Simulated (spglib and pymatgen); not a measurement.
Space group P4/mmm (No. 123); a = b = 3.7408 Å, c = 9.1200 Å, α = β = γ = 90.00°

```tsv
atom	site	symmetry	x	y	z
Sr	2h	4mm	0.5000	0.5000	0.2861
Tl	1a	4/mmm	0.0000	0.0000	0.0000
Cu	1b	4/mmm	0.0000	0.0000	0.5000
O	2g	4mm	0.0000	0.0000	0.2312
O	2e	mmm.	0.0000	0.5000	0.5000
O	1c	4/mmm	0.5000	0.5000	0.0000
```

Q: Decompose the zone-centre vibrations into irreducible representations and say which are IR or Raman active.

A: Point group 4/mmm, 9 atoms in the primitive cell, 27 modes. Γ = 2A1g + 2Eg + 6A2u + B2u + 7Eu. Acoustic: A2u + Eu. IR active: 5A2u + 6Eu. Raman active: 2A1g + 2Eg. Silent: B2u. (Labels as in phonopy's character tables, standard setting.)

Coordinates from mp-620290 of the Materials Project (computed, not measured). Analysis: spglib and pymatgen, 0.01 Å.
